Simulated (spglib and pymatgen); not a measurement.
Space group Pmma (No. 51); a = 10.307 Å, b = 4.328 Å, c = 9.823 Å, α = β = γ = 90.00°

```
atom  site  symmetry       x       y       z
----  ----  --------  ------  ------  ------
Cu      4i       .m.  0.0990  0.0000  0.2176
Hg      2f       mm2  0.7500  0.5000  0.2099
Hg      2d     .2/m.  0.5000  0.5000  0.5000
Se      4j       .m.  0.5023  0.5000  0.2406
Br      2e       mm2  0.2500  0.0000  0.0223
Br      2e       mm2  0.2500  0.0000  0.4330
```

### Question
Describe the stacking of atomic layers parallel to (100) and the surface mesh of an ideal cut.

### Answer
Surface mesh 4.328 Å × 9.823 Å, angle 90.0°, area 42.52 Å². The stacking repeats (up to a lateral shift) every 10.307 Å. Layers (atoms within 0.1 Å grouped), per mesh:

```csv
layer,height (Å),atoms,gap to next (Å)
1,0.00,Cu,1.02
2,1.02,Se2 Hg,1.02
3,2.04,Cu,1.56
4,3.60,Br2 Hg,1.56
5,5.15,Cu,1.02
6,6.17,Se2 Hg,1.02
7,7.19,Cu,1.56
8,8.75,Br2 Hg,1.56
```

The structure is the DFT-relaxed one (GGA, GGA+U or r2SCAN) of Materials Project entry mp-567720. By spglib and pymatgen, symprec 0.01 Å.
